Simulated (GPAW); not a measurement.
Input and output of a self-consistent single point for CaF2 (Fm-3m, 3 atoms in the cell) (GPAW).

Level of theory: PBE, GPAW PAW datasets PBE (gpaw-data 1.0.1) (plane waves; GPAW).

The change in words: lattice scaled by 0.98. Reference geometry:
```xyz
3
Lattice="0.0000 2.7652 2.7652 2.7652 0.0000 2.7652 2.7652 2.7652 0.0000" Properties=species:S:1:pos:R:3 pbc="T T T"
Ca     0.0000     0.0000     0.0000
F      1.3826     1.3826     1.3826
F      4.1478     4.1478     4.1478
```

Reference input (self-consistent single point, DFT PBE, plane waves, GPAW PAW datasets PBE (gpaw-data 1.0.1)): mode = pw; ecut = 900 eV; xc = PBE; kpts = 8 8 8; mesh shift (steps) = 0 0 0; occupations.name = fermi-dirac; occupations.width = 0.01 eV; nbands = -4; convergence.forces = 0.001 eV/Å; convergence.bands = -2; symmetry.symmorphic = false; symmetry.tolerance = 0.0005. This run's input differs from it in these lines:

```diff
@@ -5,5 +5,5 @@
 atoms = Atoms(['Ca', 'F', 'F'],
-              cell=[[0.000000, 2.765217, 2.765217],
-                    [2.765217, 0.000000, 2.765217],
-                    [2.765217, 2.765217, 0.000000]],
+              cell=[[0.000000, 2.709913, 2.709913],
+                    [2.709913, 0.000000, 2.709913],
+                    [2.709913, 2.709913, 0.000000]],
               scaled_positions=[[0.000000, 0.000000, 0.000000],
```

Output, abridged:

```
     iter     time        total  log10-change:
                         energy   eigst   dens  force
iter:   1 --:--:--   -18.186458   +1.79
iter:   2 --:--:--   -17.977191   +0.52  -1.19
iter:   3 --:--:--   -17.368053   +0.27  -1.23
iter:   4 --:--:--   -17.365441   -0.08  -1.47
iter:   5 --:--:--   -17.843789   -0.21  -1.53
iter:   6 --:--:--   -17.424425   -0.02  -1.54
iter:   7 --:--:--   -17.412981   -0.58  -2.22
iter:   8 --:--:--   -17.415600c  -0.77  -2.38
iter:   9 --:--:--   -17.415414c  -0.77  -2.39
iter:  10 --:--:--   -17.413977c  -1.09  -2.51
iter:  11 --:--:--   -17.445048   -0.86  -2.54
   [... lines left out ...]
iter:  23 --:--:--   -17.409922c  -1.47  -3.67
iter:  24 --:--:--   -17.409922c  -1.58  -4.42c
iter:  25 --:--:--   -17.409923c  -1.68  -4.59c
iter:  26 --:--:--   -17.409924c  -1.75  -4.28c
iter:  27 --:--:--   -17.409924c  -1.93  -4.26c
iter:  28 --:--:--   -17.409922c  -1.63  -4.23c
   [... 54 lines left out ...]
iter:  83 --:--:--   -17.409922c  -6.98  -11.44c
iter:  84 --:--:--   -17.409922c  -7.10  -11.51c
iter:  85 --:--:--   -17.409922c  -7.17  -11.58c
iter:  86 --:--:--   -17.409922c  -6.97  -11.59c
iter:  87 --:--:--   -17.409922c  -7.72c -11.77c
iter:  88 --:--:--   -17.409922c  -7.54c -12.15c -16.95c
Converged after 88 iterations.

Dipole moment: (0.000000, 0.000000, 0.000000) |e|*Ang

Energy contributions relative to reference atoms: (reference = -23939.030803)

Kinetic:        +22.198078
Potential:      -19.841176
External:        +0.000000
XC:             -19.220445
Entropy (-ST):   -0.000000
Local:           -0.546379
SIC:             +0.000000
--------------------------
Free energy:    -17.409922
Extrapolated:   -17.409922

Showing only first 2 kpts
 Kpt  Band  Eigenvalues  Occupancy
  0    10      0.87515    2.00000
  0    11      0.87515    2.00000
  0    12      8.55910    0.00000
  0    13     10.36284    0.00000

  1    10      0.88487    2.00000
  1    11      0.88487    2.00000
  1    12      9.09686    0.00000
  1    13     10.32652    0.00000

Fermi level: 3.35927

Gap: 7.423 eV
Transition (v -> c):
   [... lines left out ...]
Direct gap: 7.684 eV
Transition at: (s=0, k=0, n=11, [0.00, 0.00, 0.00])
Energy (eV): -17.409922

Forces in eV/Ang:
  0 Ca    0.00000    0.00000   -0.00000
  1 F     0.00000   -0.00000   -0.00000
  2 F     0.00000   -0.00000   -0.00000

Stress tensor:
    -0.020012    -0.000000    -0.000000
    -0.000000    -0.020012    -0.000000
    -0.000000    -0.000000    -0.020012
Stress (GPa, Voigt): [-3.2062 -3.2062 -3.2062 -0.     -0.     -0.    ]
```

The run converged in 88 iterations. GPAW prints stress with tension positive. Against the reference run the free energy rises by 10.4 meV/atom and the gap on the mesh goes from 7.065 to 7.423 eV.

At such cutoffs GPAW's stress carries a finite-basis (Pulay) error, which enters relaxed cells too; its log prints stress with tension positive.

The starting cell has typed, rounded lattice constants, without a prior relaxation at this level. Its lattice was rescaled by a random factor within 2.5 % of one. For this run, on top of that: lattice scaled by 0.98.

Cost on one core of a shared machine: roughly 2 min.
